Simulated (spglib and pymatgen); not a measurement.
```cif
data_Cu4Er4Pb4Se12
_chemical_formula_sum 'Er4 Cu4 Pb4 Se12'
_space_group_name_H-M_alt 'P 1'
_space_group_IT_number 1
_cell_length_a 10.56783
_cell_length_b 4.04935
_cell_length_c 13.63375
_cell_angle_alpha 90.000
_cell_angle_beta 90.000
_cell_angle_gamma 90.000
loop_
_space_group_symop_operation_xyz
  'x, y, z'
loop_
_atom_site_label
_atom_site_type_symbol
_atom_site_fract_x
_atom_site_fract_y
_atom_site_fract_z
_atom_site_occupancy
Er1 Er 0.01113 0.25000 0.24432 1
Er2 Er 0.98887 0.75000 0.75568 1
Er3 Er 0.48887 0.75000 0.74432 1
Er4 Er 0.51113 0.25000 0.25568 1
Cu1 Cu 0.25678 0.75000 0.21844 1
Cu2 Cu 0.74322 0.25000 0.78156 1
Cu3 Cu 0.24322 0.25000 0.71844 1
Cu4 Cu 0.75678 0.75000 0.28156 1
Pb1 Pb 0.76913 0.25000 0.49383 1
Pb2 Pb 0.23087 0.75000 0.50617 1
Pb3 Pb 0.73087 0.75000 0.99383 1
Pb4 Pb 0.26913 0.25000 0.00617 1
Se1 Se 0.75820 0.25000 0.17151 1
Se2 Se 0.24180 0.75000 0.82849 1
Se3 Se 0.74180 0.75000 0.67151 1
Se4 Se 0.25820 0.25000 0.32849 1
Se5 Se 0.94856 0.75000 0.38613 1
Se6 Se 0.05144 0.25000 0.61387 1
Se7 Se 0.55144 0.25000 0.88613 1
Se8 Se 0.44856 0.75000 0.11387 1
Se9 Se 0.57600 0.75000 0.39332 1
Se10 Se 0.42400 0.25000 0.60668 1
Se11 Se 0.92400 0.25000 0.89332 1
Se12 Se 0.07600 0.75000 0.10668 1
```

### Question
Determine the space group and list the independent atoms.

### Answer
Orthorhombic, point group mmm, Pearson symbol oP24; the primitive cell holds 24 atoms. Sites, in one of the equivalent choices of origin:

Space group Pnma (No. 62); a = 10.568 Å, b = 4.049 Å, c = 13.634 Å, α = β = γ = 90.00°

```
atom  site  symmetry       x       y       z
----  ----  --------  ------  ------  ------
Er      4c       .m.  0.0111  0.2500  0.2443
Cu      4c       .m.  0.2432  0.2500  0.7184
Pb      4c       .m.  0.2691  0.2500  0.0062
Se      4c       .m.  0.2582  0.2500  0.3285
Se      4c       .m.  0.0514  0.2500  0.6139
Se      4c       .m.  0.0760  0.7500  0.1067
```

Coordinates from mp-567983 of the Materials Project (computed, not measured). Analysis: spglib and pymatgen, 0.01 Å.
